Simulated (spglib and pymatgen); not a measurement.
Space group Pbam (No. 55); a = 5.378 Å, b = 10.519 Å, c = 4.044 Å, α = β = γ = 90.00°

| atom | site | symmetry | x | y | z |
|---|---|---|---|---|---|
| Al | 2a | ..2/m | 0.0000 | 0.0000 | 0.0000 |
| Al | 4h | ..m | 0.1640 | 0.3581 | 0.5000 |
| Pd | 4h | ..m | 0.1872 | 0.1060 | 0.5000 |
| Pd | 2c | ..2/m | 0.0000 | 0.5000 | 0.0000 |
| Pd | 4g | ..m | 0.4054 | 0.2674 | 0.0000 |

The cell is strained by -3 % along [110]; perpendicular directions and fractional coordinates are kept.

What space group results, and how do the sites split?

Monoclinic, point group 2/m (order 4, from 8), Pearson symbol mP16. Sites in one of the equivalent settings:

Space group P2/m (No. 10); a = 5.3453 Å, b = 4.0435 Å, c = 10.2699 Å, α = γ = 90.00°, β = 91.41°

```csv
atom,site,symmetry,x,y,z
Al,1a,2/m,0.0000,0.0000,0.0000
Al,1g,2/m,0.5000,0.0000,0.5000
Al,2n,m,0.1640,0.5000,0.3581
Al,2n,m,0.6640,0.5000,0.1419
Pd,2n,m,0.1872,0.5000,0.1060
Pd,2n,m,0.3128,0.5000,0.6060
Pd,1c,2/m,0.0000,0.0000,0.5000
Pd,1d,2/m,0.5000,0.0000,0.0000
Pd,2m,m,0.0946,0.0000,0.7674
Pd,2m,m,0.4054,0.0000,0.2674
```

Structure: Materials Project mp-16523, relaxed with DFT. Worked out with spglib and pymatgen to 0.01 Å.
